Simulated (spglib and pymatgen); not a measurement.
**InAgSeS in I2₁2₁2₁**

```cif
data_Ag4In4S4Se4
_chemical_formula_sum 'In4 Ag4 Se4 S4'
_space_group_name_H-M_alt 'I212121'
_space_group_IT_number 24
_space_group_name_Hall 'I 2b 2c'
_cell_length_a 6.06215
_cell_length_b 6.09071
_cell_length_c 11.81252
_cell_angle_alpha 90.000
_cell_angle_beta 90.000
_cell_angle_gamma 90.000
loop_
_atom_site_label
_atom_site_type_symbol
_atom_site_symmetry_multiplicity
_atom_site_Wyckoff_symbol
_atom_site_fract_x
_atom_site_fract_y
_atom_site_fract_z
_atom_site_occupancy
In1 In 4 c 0.00000 0.25000 0.11970 1
Ag1 Ag 4 c 0.00000 0.25000 0.61678 1
Se1 Se 4 a 0.24654 0.50000 0.25000 1
S1 S 4 b 0.25000 0.01276 0.00000 1
```

Task: Decompose the zone-centre vibrations into irreducible representations and say which are IR or Raman active.

Result: Point group 222, 8 atoms in the primitive cell, 24 modes. Γ = 4A + 6B1 + 7B2 + 7B3. Acoustic: B1 + B2 + B3. IR active: 5B1 + 6B2 + 6B3. Raman active: 4A + 5B1 + 6B2 + 6B3. Silent: none. (Labels as in phonopy's character tables, standard setting.)

The structure is the DFT-relaxed one (GGA, GGA+U or r2SCAN) of Materials Project entry mp-1223900. (spglib and pymatgen; tolerance 0.01 Å.)
